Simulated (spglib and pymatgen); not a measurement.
# TmMg3 structure problem

A powder of TmMg3 is tetragonal.

Simulated powder pattern, Cu Kα, λ = 1.54184 Å (kinematic, ideal powder, no thermal factors, no anomalous dispersion; the 18 strongest lines at most, above 1 %, up to 2θ = 90°):

```tsv
2θ (°)	I/Imax (%)
17.98	77
22.16	24
25.53	35
28.68	53
34.06	100
36.42	42
40.90	21
43.04	18
45.20	11
47.00	29
49.02	13
52.46	15
52.63	10
59.38	20
62.58	12
64.03	32
71.70	11
76.25	9.5
```

Task: Index the lines and give the lattice centring and cell parameters.

Result: Centring P, a = 4.934 Å, b = 4.934 Å, c = 4.012 Å, α = 90.00°, β = 90.00°, γ = 90.00°. Lines: 17.98° (100), 22.16° (001), 25.53° (110), 28.68° (101), 34.06° (111), 36.42° (200), 40.90° (210), 43.04° (201), 45.20° (002), 47.00° (211), 49.02° (102), 52.46° (220), 52.63° (112), 59.38° (202), 62.58° (212), 64.03° (311), 71.70° (222), 76.25° (113). The structure behind the pattern has space group P4/mmm (No. 123); the lines alone need not fix it.

The structure is the DFT-relaxed one (GGA, GGA+U or r2SCAN) of Materials Project entry mp-1187597. By spglib and pymatgen, symprec 0.01 Å.
